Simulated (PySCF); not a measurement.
Gas-phase reaction: Si(OH)₄ + SiH₄ + 2 Si = 4 H₂SiO

Method: PySCF energies (xtb for GFN2) plus ideal-gas RRHO corrections (1 bar). † marks an energy on the PBE0/def2-TZVP geometry and frequencies; other levels use their own. MP2 and CCSD(T) freeze the core. 6-31G* has spherical d functions here. Open shells (unrestricted): Si (multiplicity 3); the rest are closed-shell singlets. GFN2 has no spin-polarisation term. Spin-orbit splitting is ignored; it lowers the true energy and changes the entropy of Si. B3LYP is the form with VWN-RPA correlation. H₂SiO: computed as isolated molecules; such fragments, hydroxides, amides, oligomers or adducts are transient or little studied in the gas. MP2 isn't extrapolated to the basis-set limit. CCSD(T) isn't extrapolated to the basis-set limit. Warning, large T1 diagnostic: H₂SiO (CCSD(T)/def2-TZVPP†).

```csv
level,"ΔH°(298 K), kJ"
B3LYP/6-31G*,[?]
B3LYP/def2-TZVP†,[?]
CCSD(T)/def2-TZVPP†,[?]
GFN2-xTB,[?]
HF/def2-TZVP†,267
MP2/def2-SVP†,37
MP2/def2-TZVPP†,-16
PBE/def2-TZVP†,-61
```

Q: Some entries are withheld; supply them.

A: 
- B3LYP/6-31G*, ΔH°(298 K), kJ: -26
- B3LYP/def2-TZVP†, ΔH°(298 K), kJ: -36
- CCSD(T)/def2-TZVPP†, ΔH°(298 K), kJ: 34
- GFN2-xTB, ΔH°(298 K), kJ: -956
